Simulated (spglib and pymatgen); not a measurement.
## Li₂CoO₂ in P-3m1

Space group P-3m1 (No. 164); a = b = 3.153 Å, c = 5.124 Å, α = β = 90.00°, γ = 120.00°

```csv
atom,site,symmetry,x,y,z
Li,2d,3m.,0.6667,0.3333,0.3575
Co,1a,-3m.,0.0000,0.0000,0.0000
O,2d,3m.,0.3333,0.6667,0.2371
```

Describe the stacking of atomic layers parallel to (100) and the surface mesh of an ideal cut.

Surface mesh 3.153 Å × 5.124 Å, angle 90.0°, area 16.16 Å². The stacking repeats (up to a lateral shift) every 2.731 Å. Layers (atoms within 0.1 Å grouped), per mesh:

```json
[
 {"layer": "1", "height (Å)": "0.00", "atoms": "Li O", "formal charge": "-1", "gap to next (Å)": "0.91"},
 {"layer": "2", "height (Å)": "0.91", "atoms": "Co", "formal charge": "+2", "gap to next (Å)": "0.91"},
 {"layer": "3", "height (Å)": "1.82", "atoms": "Li O", "formal charge": "-1", "gap to next (Å)": "0.91"}
]
```

With formal charges Li +1, Co +2, O -2: the layers are charged, but a repeat unit that starts at layer 1 has no dipole, Tasker type II (non-polar for that cut).

The structure is the DFT-relaxed one (GGA, GGA+U or r2SCAN) of Materials Project entry mp-755297. By spglib and pymatgen, symprec 0.01 Å.
